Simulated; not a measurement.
## How far to go with the k-point mesh: BeSiAs2 (C2, 8 atoms in the cell)

```xyz
8
Lattice="-2.6608 2.6608 5.3065 2.6608 -2.6608 5.3065 2.6608 2.6608 -5.3065" Properties=species:S:1:pos:R:3 pbc="T T T"
Be     2.6608     0.0000     2.7032
Be     0.0000     0.0000     5.3065
Si     0.0000     2.6608     2.6532
Si     0.0000     0.0000     0.0000
As     3.9027     1.3304     1.3266
As     1.3304     1.4189    -1.3266
As    -1.2419     1.3304     6.6331
As     1.3304     1.2419     3.9798
```

Method: PBEsol, default PAW files made with PBE (plane waves).

Base settings: basis.ecutwfc = 420 eV; kpoints.mp_grid.grid = 4 4 4; hamiltonian.xc = pbesol; hamiltonian.pseudopotentials = {kind: paw} (the program's default PAW files); scf.occupations.method = fixed.

The second cell is the first with its lattice scaled by 0.98.

Only quantities that move along the ladder and can be compared are tabulated.

The count of work is k-points × plane waves × bands × iterations; it is no time. 

The starting cell comes from a database of computed structures (which also holds hypothetical and non-ambient phases and stackings), without a prior relaxation at this level. Its lattice was rescaled by up to half a per cent. One atom was moved a little off its site on purpose. The program's pressure includes its estimate of the finite-basis (Pulay) stress.

```csv
kpoints.mp_grid.grid,free energy less the last step's (meV/atom),energy of the compressed cell less the first (meV/atom),pressure (GPa),largest difference of a force vector from the last step's (eV/Å),gap on the mesh (eV),count of work / last
2 2 2,46.09,20.33,0.14,0.082,0.851,0.0081
3 3 3,6.21,19.08,-0.01,0.018,0.882,0.013
4 4 4,1.11,19.08,-0.01,0.004,0.865,0.032
5 5 5,0.20,19.08,-0.01,0.001,0.884,0.052
6 6 6,0.04,19.09,-0.01,0.000,0.866,0.091
7 7 7,0.01,19.09,0.00,0.000,0.884,0.13
8 8 8,0.00,19.09,0.00,0.000,0.866,0.20
9 9 9,0.00,19.09,0.00,0.000,0.884,0.28
10 10 10,0.00,19.09,0.00,0.000,0.866,0.38
11 11 11,0.00,19.09,0.00,0.000,0.883,0.49
13 13 13,0.00,19.09,0.00,0.000,0.881,0.80
14 14 14,0.00,19.09,0.00,0.000,0.866,1.0
```

Coarsest kpoints.mp_grid.grid that holds the pressure within 0.1 GPa of the last step, with all finer ones: 3 3 3, at 0.013 of the last step's count of work; the step before is off by 0.14 GPa.

Coarsest kpoints.mp_grid.grid that holds the free energy within 5 meV/atom of the last step, with all finer ones: 4 4 4, at 0.032 of the last step's count of work; the step before is off by 6.2 meV/atom.

The energy difference between the two cells stays within 1 meV/atom of the last step's from 3 3 3 on, the total only from 5 5 5 on: much of the error is common to both cells and cancels.

The gap on the mesh jumps up and down from mesh to mesh; it is no smooth measure of convergence.

Left out of this page: 3 runs of the series stopped by limits of time or memory.

Keys are those of the program.
